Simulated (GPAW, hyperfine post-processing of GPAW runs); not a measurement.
# Reading the 7Li spectrum of LiFeF4

Calculated values: DFT, revPBE+U, plane-wave PAW, GPAW setups, collinear spin, scalar-relativistic (GPAW), contact and point-dipole shifts scaled to 330 K with Θ = 0 K (a pure Curie law); spin-only moments, above the ordering temperature.

```cif
data_structure
_symmetry_space_group_name_H-M 'P 1'
_symmetry_Int_Tables_number 1
_cell_length_a 6.7122
_cell_length_b 6.7122
_cell_length_c 6.6093
_cell_angle_alpha 107.588
_cell_angle_beta 107.588
_cell_angle_gamma 33.981
_cell_volume 157.91
loop_
_atom_site_label
_atom_site_type_symbol
_atom_site_fract_x
_atom_site_fract_y
_atom_site_fract_z
_atom_site_occupancy
Fe1 Fe 0.89070 0.89070 0.79294 1
Fe2 Fe 0.10930 0.10930 0.20706 1
F3 F 0.94589 0.94589 0.12937 1
F4 F 0.85866 0.85866 0.49825 1
F5 F 0.25214 0.25214 0.15713 1
F6 F 0.38252 0.38252 0.80968 1
F7 F 0.61748 0.61748 0.19032 1
F8 F 0.74786 0.74786 0.84287 1
F9 F 0.14134 0.14134 0.50175 1
F10 F 0.05411 0.05411 0.87063 1
Li11 Li 0.80747 0.80747 0.19930 1
Li12 Li 0.19253 0.19253 0.80070 1
```

7Li MAS at 7.05 T (116.7 MHz), 62.5 kHz, 330 K; contact and dipolar shift alone, no orbital or quadrupolar part; lines under 1.5 % of the strongest are left out. Lines of the NMR spectrum (strongest = 100):

```csv
position (ppm),intensity
-906.9,2.9
-371.2,23
164.5,100
700.2,69
1235.9,32
1771.7,38
2307.4,10
2843.1,3.2
```

Q: Find the isotropic shifts among the lines and assign them to the Li sites.

Sidebands are spaced by 536 ppm (the spinning rate over the resonance of 116.7 MHz). An isotropic line need not be the tallest: it is the area-weighted centre of its own family of sidebands, and the one that stays put when the rate is changed. Isotropic shifts: 700 ppm for atom 11 and the 1 atom equivalent to it (5 Fe through links of 94 to 103° (4), 106° (2), 153° (1) and 173° (1)), reduced anisotropy 1714 ppm.

Wall times in the study that this comes from, which may hold more runs than are used here (GPAW, LiFeF4, 12 atoms, k-mesh 5×5×3), all on 4 MPI ranks of Arm Neoverse V1, shared host:

| run | level | cutoff | runs | wall time |
| --- | --- | --- | --- | --- |
| SCF | revPBE+U, spin-polarised | 500 eV | 5 | 1.9 to 2.3 min each |
| relaxation | revPBE+U, spin-polarised | 500 eV | 1 | 5.8 min |
| SCF | LDA+U, spin-polarised | 500 eV | 1 | 2.1 min |
| SCF | revPBE+U, spin-polarised | 650 eV | 1 | 2.7 min |

[Logs are printed without paths, hosts, clocks, repeated set-up lines and the standing remarks that a program may print on its own settings, such as how far it seeks lower states.]

[Hosts, paths, dates, database ids (printed as entryN), source tags and the programs' standing remarks are cut or masked in the printed files.]
